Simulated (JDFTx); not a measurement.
- surface = ScAu(100), Au outermost, slab composition Sc2Au3
- bulk = ScAu, Pm-3m, lattice of mp-11256 (not re-optimised)
- slab = 5 atoms in 5 planes, 1x1, 6.8 Å between the outermost planes
- in-plane cell = 3.390 × 3.390 Å, 11.50 Å²
- cell height = 22.8 Å
- sampling = 6×6×1 k mesh, Fermi smearing 0.01 Ha, no spin polarisation

Whether this polymorph is the ambient one wasn't checked. Neither spin polarisation nor a larger cell was tried.

Method: PBE, GBRV ultrasoft potentials, plane waves to 20/100 Ha, in a modified build of JDFTx. Vacuum. The outer atoms relax from bulk positions, keeping the cell's symmetry; the lattice is not PBE's own optimum in this code, and that strain can shift the moves by a few hundredths of an ångström. Input:

```
lattice \
  6.4070597338 0.0000000000 0.0000000000 \
  0.0000000000 6.4070597338 0.0000000000 \
  0.0000000000 0.0000000000 43.0857556415
coords-type Lattice
ion Au 0.0000000000 0.0000000000 -0.1487048250 1
ion Au 0.0000000000 0.0000000000 0.0000000000 0
ion Au 0.0000000000 0.0000000000 0.1487048250 1
ion Sc 0.5000000000 0.5000000000 -0.0743524120 0
ion Sc 0.5000000000 0.5000000000 0.0743524120 0
ion-species pseudo/au_pbe_v1.upf
ion-species pseudo/sc_pbe_v1.upf
elec-cutoff 20 100
elec-ex-corr gga-PBE
coulomb-interaction Slab 001
coulomb-truncation-embed 0 0 0
kpoint-folding 6 6 1
elec-smearing Fermi 0.01
lcao-params 10
elec-n-bands 39
electronic-scf nIterations 100 energyDiffThreshold 1e-07
ionic-minimize nIterations 10 energyDiffThreshold 1e-5 knormThreshold 4e-4
dump-name vac.$VAR
dump End State Ecomponents EigStats BandEigs Forces ElecDensity IonicPositions Fillings Kpoints Dtot
```

How far do the free atoms of the upper face move along the normal, and how much energy is released?

Au (atom 3) -0.16 Å (positive: outward). The free energy falls by 0.091 eV per cell, 63 mJ/m².
